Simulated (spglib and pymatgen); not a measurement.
Film: NdNiSnH, Pnma (No. 62), a = 7.2442 Å, b = 4.3850 Å, c = 8.4694 Å, α = β = γ = 90.00°.

Substrate: TiO2, P4₂/mnm (No. 136), a = b = 4.5998 Å, c = 2.9592 Å, α = β = γ = 90.00°; face (110).

Task: Find a small coincidence cell for low-index faces of NdNiSnH on TiO2 (110), and its misfit.

Result: This is not unique; one that fits is lattice matching after Zur and McGill, cells up to 250 Å², about 3 % in length and 1 % in angle, strain as put on the film; geometry alone, chemistry at the interface ignored.

```tsv
film face	film meshes	substrate meshes	area (Å²)	side 1 (Å)	side 2 (Å)	angle (°)	strain 1 (%)	strain 2 (%)
(100)	6	12	231.0	8.88	26.02	90.0	+1.2	+2.4
(010)	none	–	–	–	–	–	–	–
(001)	6	10	192.5	13.01	14.80	90.0	-1.1	+2.1
(110)	none	–	–	–	–	–	–	–
```

TiO2: Coordinates from mp-2657 of the Materials Project (computed, not measured).

The structure is the DFT-relaxed one (GGA, GGA+U or r2SCAN) of Materials Project entry mp-510580. Analysis: spglib and pymatgen, 0.01 Å.
